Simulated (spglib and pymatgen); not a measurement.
Ba5Ga5Sn in P-6m2

```cif
data_Ba5Ga5Sn
_chemical_formula_sum 'Ba5 Ga5 Sn1'
_space_group_name_H-M_alt 'P-6m2'
_space_group_IT_number 187
_space_group_name_Hall 'P -6 2'
_cell_length_a 6.01221
_cell_length_b 6.01221
_cell_length_c 11.04894
_cell_angle_alpha 90.000
_cell_angle_beta 90.000
_cell_angle_gamma 120.000
loop_
_atom_site_label
_atom_site_type_symbol
_atom_site_symmetry_multiplicity
_atom_site_Wyckoff_symbol
_atom_site_fract_x
_atom_site_fract_y
_atom_site_fract_z
_atom_site_occupancy
Ba1 Ba 2 g 0.00000 0.00000 0.33066 1
Ba2 Ba 2 i 0.66667 0.33333 0.20338 1
Ba3 Ba 1 c 0.33333 0.66667 0.00000 1
Ga1 Ga 3 k 0.51398 0.02796 0.50000 1
Ga2 Ga 2 h 0.33333 0.66667 0.32877 1
Sn1 Sn 1 a 0.00000 0.00000 0.00000 1
```

### Question
Do the factor-group analysis of the Γ-point phonons.

### Answer
Point group -6m2, 11 atoms in the primitive cell, 33 modes. Γ = 4A1' + A2' + 7E' + 6A2'' + 4E''. Acoustic: E' + A2''. IR active: 6E' + 5A2''. Raman active: 4A1' + 6E' + 4E''. Silent: A2'. (Labels as in phonopy's character tables, standard setting.)

The structure is the DFT-relaxed one (GGA, GGA+U or r2SCAN) of Materials Project entry mp-568967. (spglib and pymatgen; tolerance 0.01 Å.)
